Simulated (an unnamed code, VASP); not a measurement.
# LiH: VASP beside the unnamed code

One calculation is typed for both programs; each brings its own data sets and cutoff. How far apart do they land?

Calculated with the unnamed code; plane waves, with VASP 6.6.1 beside it; band structure at PBE0.

The database entry behind the starting cell differs from later determinations by our own check (the deuteride, about 0.2 % short), so it need not match the best structure at ambient conditions.

**1. Set-up**

It takes space group Fm-3m (No. 225, cubic). The conventional cell has a = 4.074 Å, b = 4.074 Å, c = 4.074 Å, α = 90.00°, β = 90.00°, γ = 90.00°. Nearest to Li lie 6 H at 2.04 Å. Nearest to H lie 6 Li at 2.04 Å. Farther neighbours are not listed.

**2. VASP: band structure, PBE0**

The same path points are solved in both programs, so levels can be compared one by one.

Lines of VASP's logs that name or quote its potential files are left out.

INCAR reads:

```
SYSTEM = LiH
PREC = Accurate
ENCUT = 580
EDIFF = 1E-06
NELM = 100
ISMEAR = 0
SIGMA = 0.03
LREAL = .FALSE.
ALGO = Normal
LHFCALC = .TRUE.
AEXX = 0.25
GGA = PE
LASPH = .TRUE.
NBANDS = 8
PRECFOCK = Fast
HFRCUT = -1
LORBIT = 11
LWAVE = .FALSE.
LCHARG = .FALSE.
KPAR = 4
```

POSCAR reads:

```
LiH
1.0
    0.0000000000      2.0367500000      2.0367500000
    2.0367500000      0.0000000000      2.0367500000
    2.0367500000      2.0367500000      0.0000000000
Li H
1 1
Direct
    0.0000000000      0.0000000000      0.0000000000
    0.5000000000      0.5000000000      0.5000000000
```

KPOINTS reads:

```
Automatic mesh
0
Gamma
6 6 6
0 0 0
```

KPOINTS_OPT reads:

```
Line mode
10
Line-mode
Reciprocal
  0.00000000   0.00000000   0.00000000 GAMMA
  0.50000000   0.00000000   0.50000000 X

  0.50000000   0.00000000   0.50000000 X
  0.50000000   0.25000000   0.75000000 W

  0.50000000   0.25000000   0.75000000 W
  0.37500000   0.37500000   0.75000000 K

  0.37500000   0.37500000   0.75000000 K
  0.00000000   0.00000000   0.00000000 GAMMA

  0.00000000   0.00000000   0.00000000 GAMMA
  0.50000000   0.50000000   0.50000000 L

  0.50000000   0.50000000   0.50000000 L
  0.62500000   0.25000000   0.62500000 U

  0.62500000   0.25000000   0.62500000 U
  0.50000000   0.25000000   0.75000000 W

  0.50000000   0.25000000   0.75000000 W
  0.50000000   0.50000000   0.50000000 L

  0.50000000   0.50000000   0.50000000 L
  0.37500000   0.37500000   0.75000000 K

  0.62500000   0.25000000   0.62500000 U
  0.50000000   0.00000000   0.50000000 X
```

The projector-augmented-wave data sets are Li_sv and H (PBE family, release 64).

Launch:

```bash
mpirun -np 4 vasp_std
```

Numbers of over 12 decimals in the logs are rounded to 6 here.

What it wrote:

```text
[banner, memory and clock lines left out]
running    4 mpi-ranks, on    1 nodes
 distrk:  each k-point on    1 cores,    4 groups
 distr:  one band on    1 cores,    1 groups

 POSCAR found type information on POSCAR LiH
 POSCAR found :  2 types and       2 ions
 LDA part: xc-table for (Slater+PW92), standard interpolation
 found WAVECAR, reading the header
 POSCAR, INCAR and KPOINTS ok, starting setup
 FFT: planning ... GRIDC
 FFT: planning ... GRID_SOFT
 FFT: planning ... GRID
 HFRCUT set to (new)   9.551453
 reading WAVECAR
 the WAVECAR file was read successfully
 initial charge from wavefunction
 entering main loop
       N       E                     dE             d eps       ncg     rms          rms(c)
DAV:   1    -0.712743854031E+01   -0.71274E+01   -0.59533E-01   256   0.389E+00    0.451E-01
DAV:   2    -0.713166997000E+01   -0.42314E-02   -0.13799E-02   336   0.108E+00    0.329E-01
DAV:   3    -0.712849793022E+01    0.31720E-02   -0.10975E-03   288   0.208E-01    0.183E-01
DAV:   4    -0.712755799991E+01    0.93993E-03   -0.10759E-03   312   0.161E-01    0.908E-02
DAV:   5    -0.712736343261E+01    0.19457E-03   -0.41588E-04   368   0.104E-01    0.433E-02
DAV:   6    -0.712732821789E+01    0.35215E-04   -0.10386E-04   328   0.503E-02    0.216E-02
DAV:   7    -0.712732243717E+01    0.57807E-05   -0.24509E-05   376   0.269E-02    0.116E-02
DAV:   8    -0.712732173606E+01    0.70111E-06   -0.47384E-06   288   0.123E-02
   1 F= -.71273217E+01 E0= -.71273217E+01  d E =-.241382E-62
 Start KPOINTS_OPT (optional k-point list driver)
k-point batch [1-16\100]
       N       E                     dE             ncg
DAV:   1    -0.159268349376E+04   -0.40814E+04      264
DAV:   2    -0.166288631996E+04   -0.70203E+02      376
DAV:   3    -0.166402491799E+04   -0.11386E+01      352
DAV:   4    -0.166402966009E+04   -0.47421E-02      472
DAV:   5    -0.166402966816E+04   -0.80706E-05      440
DAV:   6    -0.166402966816E+04   -0.26657E-08      448
[...]
k-point batch [97-100\100]
       N       E                     dE             ncg
DAV:   1     0.214394148033E+04   -0.12681E+04       64
DAV:   2     0.212551482179E+04   -0.18427E+02       72
DAV:   3     0.212515548676E+04   -0.35934E+00      128
DAV:   4     0.212515446733E+04   -0.10194E-02      128
DAV:   5     0.212515446719E+04   -0.13982E-06      120
```

OUTCAR, selected parts (step 2):

```text
ion  position               nearest neighbor table
   1  0.000  0.000  0.000-
   2  0.500  0.500  0.500-

  LATTYP: Found a face centered cubic cell.
 ALAT       =     4.0735000000

 Subroutine GETGRP returns: Found 48 space group operations
 (whereof 48 operations were pure point group operations)

The static configuration has the point symmetry O_h .

 Found     16 irreducible k-points:

   k-points           NKPTS =     16   k-points in BZ     NKDIM =    216   number of bands    NBANDS=      8

   dimension x,y,z NGX =    24 NGY =   24 NGZ =   24
   dimension x,y,z NGXF=    48 NGYF=   48 NGZF=   48

   ENCUT  =  580.0 eV  42.63 Ry    6.53 a.u.   5.66  5.66  5.66*2*pi/ulx,y,z

   NELECT =       4.0000    total number of electrons

 k-points in reciprocal lattice and weights: Automatic mesh
   0.00000000  0.00000000  0.00000000       0.005
   0.16666667  0.00000000  0.00000000       0.037
   0.33333333  0.00000000  0.00000000       0.037
   0.50000000  0.00000000  0.00000000       0.019
   0.16666667  0.16666667  0.00000000       0.028
   0.33333333  0.16666667  0.00000000       0.111
   0.50000000  0.16666667  0.00000000       0.111
  -0.33333333  0.16666667  0.00000000       0.111
  -0.16666667  0.16666667  0.00000000       0.056
[...]
-0.33333333  0.33333333  0.16666667       0.111
  -0.33333333  0.50000000  0.16666667       0.056

  exchange ACFDT corr.  =         0.00000000  see jH, gK, PRB 81, 115126

 average (electrostatic) potential at core
       1 -57.4939       2 -29.5983

 E-fermi :  -0.8346

 k-point     1 :       0.0000    0.0000    0.0000
  band No.  band energies     occupation
      1     -48.5836      2.00000
      2      -7.1145      2.00000
      3      16.8574      0.00000
      4      18.5506      0.00000
      5      18.5506      0.00000
      6      18.5506      0.00000
      7      23.0381      0.00000
    ...

 k-point     2 :       0.1667    0.0000    0.0000
  band No.  band energies     occupation
      1     -48.5735      2.00000
      2      -6.5744      2.00000
      3      13.1502      0.00000
      4      16.7406      0.00000
      5      17.7192      0.00000
      6      17.7192      0.00000
      7      22.8994      0.00000
    ...

 k-point     3 :       0.3333    0.0000    0.0000
  band No.  band energies     occupation
      1     -48.5517      2.00000
      2      -5.0928      2.00000
      3       7.8646      0.00000
      4      15.0302      0.00000
      5      17.0901      0.00000
      6      17.0901      0.00000
      7      21.1838      0.00000
    ...

  energy-cutoff  :      580.00
  volume of cell :       16.90
      direct lattice vectors                 reciprocal lattice vectors
     0.000000000  2.036750000  2.036750000    -0.245489137  0.245489137  0.245489137
     2.036750000  0.000000000  2.036750000     0.245489137 -0.245489137  0.245489137
     2.036750000  2.036750000  0.000000000     0.245489137  0.245489137 -0.245489137

 POSITION                                       TOTAL-FORCE (eV/Angst)
 -----------------------------------------------------------------------------------
      0.00000      0.00000      0.00000         0.000000      0.000000      0.000000
      2.03675      2.03675      2.03675        -0.000000     -0.000000     -0.000000
 -----------------------------------------------------------------------------------
    total drift:                               -0.000000     -0.000000     -0.000000

  FREE ENERGIE OF THE ION-ELECTRON SYSTEM (eV)
  ---------------------------------------------------
  free  energy   TOTEN  =        -7.1273217361 eV

  energy  without entropy=       -7.1273217361  energy(sigma->0) =       -7.12732174

 total charge
# of ion       s       p       d       tot
------------------------------------------
    1        2.017   0.060   0.000   2.078
    2        0.539   0.001   0.000   0.541
--------------------------------------------------
tot          2.557   0.062   0.000   2.618

[... 3 further parts left out ...]
```

**3. The unnamed code: band structure, PBE0**

The unnamed code runs on its default PAW (the set named soft_2) files.

The same cell, functional, mesh and smearing now go to the unnamed code, which takes its cutoff from its data sets.

input.yaml reads:

```yaml
crystal:
  lattice:
    - [0.0, 2.03675, 2.03675]
    - [2.03675, 0.0, 2.03675]
    - [2.03675, 2.03675, 0.0]
  atoms:
    - { symbol: Li, position: [0.0, 0.0, 0.0] }
    - { symbol: H, position: [0.5, 0.5, 0.5] }
hamiltonian:
  xc: pbe0
  pseudopotentials: { kind: paw }
kpoints:
  mp_grid: { grid: [6, 6, 6] }
  band_path:
    path:
      - [0.0, 0.0, 0.0]
      - [0.5, 0.0, 0.5]
      - [0.5, 0.22222, 0.72222]
      - [0.40278, 0.34722, 0.75]
      - [0.125, 0.125, 0.25]
      - [0.27778, 0.27778, 0.27778]
      - [0.55556, 0.38889, 0.55556]
      - [0.58333, 0.25, 0.66667]
      - [0.5, 0.30556, 0.69444]
      - [0.48611, 0.48611, 0.52778]
      - [0.625, 0.25, 0.625]
      - [0.5, 0.0, 0.5]
    npoints: 1
scf:
  occupations: { method: gaussian, width: 0.03 }
  n_extra_bands: 7
output:
  forces: true
  stress: true
  eigenvalues: true
```

Launch:

```bash
dft run input.yaml --threads 4 --pin off --max-ram 9216MiB --backend cpu --events-out ev --progress --plain --runs-dir out
```

What it wrote:

```text
Warning: output.stress: scf.convergence.dr2_threshold = 1e-7 eV (the SCF's general default) is looser than the 2e-10 eV advised for a printed stress (1e-10 eV for each atom of the cell: 2). What an SCF threshold leaves in a stress goes as its square root, and in the free energy as the threshold itself, and one threshold admits the most on a small cell: [figures from the program's tests cut] Set scf.convergence.dr2_threshold to 2e-10 eV or tighter. The threshold is an SCF's pass mark: one that does not reach it within its budget of iterations ends unconverged, or closes short of it on a stop that the run arms, and scf.convergence.dr2_threshold's page says what that costs each kind of run
Warning: output.stress: scf.exx.energy_threshold = 1e-6 eV is looser than the 2e-8 eV advised for a stress under a hybrid functional (1e-8 eV for each atom of the cell: 2). Every SCF of the exchange loop can meet its threshold on dr2 while the loop round them stops early: no threshold on dr2 bounds what that leaves in the stress. Set scf.exx.energy_threshold to 2e-8 eV or tighter. The threshold is the loop's pass mark: a loop that does not reach it within its budget of cycles ends unconverged, and scf.exx.energy_threshold's page has the law
scf.n_extra_bands = 7 over 2 filled bands (N_el = 4.0): the run solves 9 bands
Engine: dft, aarch64-unknown-linux-gnu
Pseudopotentials: kind: paw
Pseudopotential: Li, paw, valence charge 3, recommended cutoff 420 eV (normal), Li.paw
Pseudopotential: H, paw, valence charge 1, recommended cutoff 420 eV (normal), H.paw
Functional definition: PBE0
  parameter a = 0.25
  parameter kappa = 0.804
  parameter beta = 0.066725
  exchange = (1 - a)*pbe_x(kappa = kappa, mu = beta*pi^2/3) + a*exact_x
  correlation = pbe_c(beta = beta)
Crystal: 2 atoms, lattice volume = 16.898 Å³
Basis set: ecut = 420 eV, 331 PW (Γ), exchange–correlation on 40×40×40 points (8 copies of the dense FFT grid, shifted against one another)
Bands: 9, of which v1, the nominal top of the filled ones, is band 2 counted from 1 (1 counted from 0)
Symmetry: 48 space group operations
Space group: Fm-3m (ITA 225), of the structure as read, at distance tolerance 2.6e-5 Å
k-points: 16 of 216
Non-local potential: Li, projectors of the file, l = 0: 3, l = 1: 2, l = 2: 1
Non-local potential: H, projectors of the file, l = 0: 2, l = 1: 1
PAW form: soft (Blöchl's): semilocal exchange-correlation on the pseudo side does not see the compensation charge
PAW one-centre angular grid: Li, 110 points (default); XC on 64 Gauss nodes
PAW one-centre angular grid: H, 110 points (default); XC on 64 Gauss nodes
Initial density: superposition of atomic densities (neutral atoms: chi_scale 0, normalization atom), corrected by the library's trained network
Initial wavefunctions: pseudopotential atomic-orbital guess
Functional: x = pbe(κ = 0.804, μ = 0.219515), c = pbe(β = 0.066725), warm-up for x = 0.75 pbe(κ = 0.804, μ = 0.219515) + 0.25 exact, c = pbe(β = 0.066725)
SCF iter   1: F=—  HF=-221.386506 eV  |F-HF|=—  |Δ(HF+E_count)|=         —  Δρ=8.52e-4  dr2=5.70e-5  ethr=1.77e-3  ⟨swp⟩=2.0  Hψ=926  notcnv=0
preconditioner: auto → none  [insulator: Δε(μ)=3.006 eV  Ē_g=19.106 eV  σ=0.030 eV  W_gap=1.00  n_scr=0 (ndim 8)  ℏωp=12.8 eV  f_vac=0.000  D(μ)=0.00/eV (n_scr^D=0)]
SCF iter   2: F=-221.386556 eV  HF=-221.386539 eV  |F-HF|=1.65e-5  |Δ(HF+E_count)|=   3.36e-5  Δρ=3.67e-4  dr2=9.33e-6  ethr=1.43e-6  ⟨swp⟩=2.3  Hψ=187  notcnv=0  defer=1
SCF 1 stopped early in 2 iterations: F = -221.386556 eV  dr2 = 9.33e-6
  greatest PAW one-centre occupation: 1.000 electrons in one spin orbital (limit 2), on the Li atom at site 0 (counted from 0), in its partial waves of l = 0
Initial density: handed on by an earlier stage of this run
Initial wavefunctions: those handed on with the density
Functional: x = 0.75 pbe(κ = 0.804, μ = 0.219515) + 0.25 exact, c = pbe(β = 0.066725)
Frozen-core exchange: fock
SCF iter   1: F=—  HF=-221.573260 eV  |F-HF|=—  |Δ(HF+E_count)|=         —  Δρ=1.96e-3  dr2=2.67e-4  ethr=2.33e-6  ⟨swp⟩=5.1  Hψ=599  notcnv=0
preconditioner: auto → none  [insulator: Δε(μ)=4.648 eV  Ē_g=21.578 eV  σ=0.030 eV  W_gap=1.00  n_scr=0 (ndim 8)  ℏωp=12.8 eV  f_vac=0.000  D(μ)=0.00/eV (n_scr^D=0)]
SCF iter   2: F=—  HF=-221.573178 eV  |F-HF|=—  |Δ(HF+E_count)|=   8.16e-5  Δρ=9.69e-4  dr2=8.08e-5  ethr=2.33e-6  ⟨swp⟩=2.9  Hψ=191  notcnv=0
iter 3 solved again at ethr=1.06e-8 eV; its pass at ethr=1.41e-6 eV (dr2=4.25e-7 eV) is discarded
SCF iter   3: F=—  HF=-221.573175 eV  |F-HF|=—  |Δ(HF+E_count)|=   3.61e-6  Δρ=8.75e-5  dr2=1.19e-4  ethr=1.06e-8  ⟨swp⟩=4.0  Hψ=496  notcnv=0
SCF iter   4: F=—  HF=-221.574140 eV  |F-HF|=—  |Δ(HF+E_count)|=   9.66e-4  Δρ=2.94e-4  dr2=1.58e-5  ethr=1.04e-8  ⟨swp⟩=4.0  Hψ=265  notcnv=0
SCF iter   5: F=—  HF=-221.574135 eV  |F-HF|=—  |Δ(HF+E_count)|=   5.27e-6  Δρ=2.99e-5  dr2=2.79e-6  ethr=1.04e-8  ⟨swp⟩=3.7  Hψ=222  notcnv=0
SCF iter   6: F=-221.574149 eV  HF=-221.574149 eV  |F-HF|=2.16e-8  |Δ(HF+E_count)|=   1.44e-5  Δρ=6.68e-5  dr2=8.48e-7  ethr=2.57e-9  ⟨swp⟩=4.0  Hψ=280  notcnv=0
SCF 2 stopped early in 6 iterations: F = -221.574149 eV  dr2 = 8.48e-7
  greatest PAW one-centre occupation: 0.999 electrons in one spin orbital (limit 2), on the Li atom at site 0 (counted from 0), in its partial waves of l = 0
hybrid outer 1: dexx = +1.031e-3 eV, tail = 3.27e-6 eV
Frozen-core exchange: fock
SCF iter   1: F=—  HF=-221.574166 eV  |F-HF|=—  |Δ(HF+E_count)|=         —  Δρ=3.20e-5  dr2=1.60e-7  ethr=4.09e-7  ⟨swp⟩=2.6  Hψ=304  notcnv=0
preconditioner: auto → none  [insulator: Δε(μ)=4.697 eV  Ē_g=21.587 eV  σ=0.030 eV  W_gap=1.00  n_scr=0 (ndim 8)  ℏωp=12.8 eV  f_vac=0.000  D(μ)=0.00/eV (n_scr^D=0)]
SCF iter   2: F=-221.574166 eV  HF=-221.574166 eV  |F-HF|=2.95e-9  |Δ(HF+E_count)|=   6.08e-9  Δρ=5.92e-6  dr2=3.46e-9  ethr=3.87e-9  ⟨swp⟩=3.1  Hψ=196  notcnv=0
SCF 3 converged in 2 iterations: F = -221.574166 eV  dr2 = 3.46e-9
  Residual-converged pass: ⟨swp⟩=2.7  Hψ=192  notcnv=0  max |occ|·‖R‖ = 2.4e-6 eV (tolerance 2.4e-6 eV)  dr2=3.46e-9  dr2_onsite=1.02e-10  max |Δocc| = 0.0e0
hybrid outer 2: dexx = +1.439e-8 eV, tail = 7.66e-9 eV, Δε = 1.90e-3 eV (about 1.61e-4 eV left of the loop's levels)
NSCF: frozen V_eff on 12 k-points
hybrid SCF converged: 2 outer / 8 inner (+2 warm-up), last move |dexx| = 1.44e-8 eV, tail = 7.66e-9 eV
Stability not checked: this state was not tested for a lower state beside it, because the functional holds exact exchange (a hybrid, or Hartree-Fock), whose exchange loop this test does not read (fock_operator; see scf.lower_state_search)
Free energy (F): -221.574166 eV
Frozen-core exchange: fock
Harris-Foulkes:  -221.574166 eV  (|F-HF|=2.95e-9)
Internal energy: -221.574166 eV  (E = F + TS)
E sigma→0 (E₀):  -221.574166 eV
Fermi energy:    1.783134 eV
--- Per-component energies (eV) ---
  E_band       = -101.920869
  E_kinetic    = 35.650859
  E_local      = -126.426360  (includes V_loc(G=0)·N_el)
  E_nonlocal   = -31.831536
  E_hartree    = 35.427189
  E_xc         = -15.532814
  E_vxc        = -20.072728  (∫ρ·V_xc dr)
  E_exx        = -14.818572  (= α·E_x^exact, valence–valence)
  E_paw        = -11.448997  (= ΣΔE_a)
  E_vpaw       = -0.457472  (= ΣTr[D̂ρ^β])
  E_aug_tail   = -0.001018  (compensation charges beyond the density's cutoff)
  E_ewald      = -92.592916
  E_smearing   = -0.000000  (= −TS)
  E_closure    = 0.000001  (closes the sum)
  Σ components = -221.574166   (vs F -221.574166, Δ=2.84e-14)
--- Forces (eV/Å), atoms counted from 1 ---
  atom   1  Li    -0.00000000     0.00000000    -0.00000000
  atom   2  H      0.00000000    -0.00000000    -0.00000000
  max |Σ_I F_I| component: 1.20e-30 eV/Å
--- Stress (GPa, compression-positive) ---
       -2.055782      -0.000000       0.000000
        0.000000      -2.055782       0.000000
        0.000000       0.000000      -2.055782
  P = ⅓ Tr σ = -2.0558 GPa (-20.558 kbar)
--- Band table (eV; the first three rows and the last of 16) ---
  k-point 0: bands = ["-47.9523", "-6.5076", "17.4681", "19.2182", "19.2182", "19.2182", "23.6309", "23.6309", "23.6309"]
  k-point 1: bands = ["-47.9417", "-5.9568", "13.7580", "17.3693", "18.3729", "18.3729", "23.5398", "24.9470", "24.9470"]
  k-point 2: bands = ["-47.9202", "-4.4780", "8.4700", "15.6563", "17.7420", "17.7420", "21.7952", "21.7952", "26.0170"]
  k-point 15: bands = ["-47.8978", "-0.7327", "5.1889", "8.2729", "12.7147", "18.7934", "20.9188", "29.7988", "30.2444"]
```

Elapsed: 6.4 s, on 4 threads of Arm Neoverse V1, shared host; peak memory 0.45 GiB; 22 s of CPU time.

**4. Differences**

Known differences besides the PAW data sets themselves: exact exchange at q = 0 is treated differently, which shows on coarse meshes; VASP keeps PBE cores, the unnamed code makes them for the functional; the cutoff is 420 eV in the unnamed code and 580 eV in VASP; VASP takes a coarser grid for exact exchange (PRECFOCK = Fast). Total energies have different zeros and are not compared.

Compared:

| quantity | unnamed code | VASP | difference |
| --- | --- | --- | --- |
| gap over the path points (eV) | 4.697 | 4.691 | +0.005 |

Levels at points of the path, from each program's valence-band top (eV; 1 filled, then empty):

| k (reciprocal lattice) | unnamed code | VASP |
| --- | --- | --- |
| 0.000 0.000 0.000 | -5.94 18.03 19.78 | -5.93 18.04 19.73 |
| 0.500 0.000 0.500 | 0.00 4.70 12.69 | 0.00 4.69 12.69 |
| 0.500 0.222 0.722 | -0.22 6.57 7.60 | -0.22 6.57 7.60 |
| 0.403 0.347 0.750 | -0.48 5.94 9.13 | -0.47 5.94 9.14 |
| 0.125 0.125 0.250 | -5.11 14.18 14.91 | -5.11 14.20 14.90 |
| 0.278 0.278 0.278 | -4.47 10.63 16.70 | -4.47 10.64 16.69 |
| 0.556 0.389 0.556 | -2.17 6.68 12.11 | -2.17 6.69 12.11 |
| 0.583 0.250 0.667 | -0.45 6.01 8.92 | -0.44 6.01 8.93 |
| 0.500 0.306 0.694 | -0.69 6.99 7.93 | -0.69 6.99 7.93 |
| 0.486 0.486 0.528 | -2.73 6.55 15.27 | -2.73 6.57 15.26 |

Among the levels compared (up to four filled and three empty ones at each point), filled levels agree within 12 meV and empty ones within 49 meV.

**5. Outcome**

```json
{
 "difference in gap over the path points (band structure, PBE0)": "0.0055 eV"
}
```

In words: The difference in gap over the path points is 0.0055 eV (band structure, PBE0), within the 0.08 eV picked in this series as the mark of a large difference. How closely two codes agree says nothing of how well the functional describes the real material.

[Lines on the potential files, build, host, timing and source positions are cut from VASP's logs without a mark.]

[Logs are printed without paths, hosts, clocks, repeated set-up lines and the standing remarks that a program may print on its own settings, such as how far it seeks lower states.]

[Hosts, paths, dates, database ids (printed as entryN), source tags and the programs' standing remarks are cut or masked in the printed files.]
